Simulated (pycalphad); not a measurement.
CALPHAD calculation (pycalphad, COST 507 light-alloy database (1999)), 1 atm. The data set is of 1999 and partly superseded. Amounts are mole fractions of atoms.

Problem. Give the equilibrium state of Sn-35.7Al (at.%) at 447 °C.

Solution. liquid, fraction 0.778, with 17.4 Al at.%; fcc, fraction 0.222, with 99.92 Al at.%.

Problem. Give the equilibrium state of Sn-35.7Al (at.%) at 87 °C.

Solution. bct (Sn), fraction 0.644, with 0.10 Al at.%; fcc, fraction 0.356, with >99.99 Al at.%.
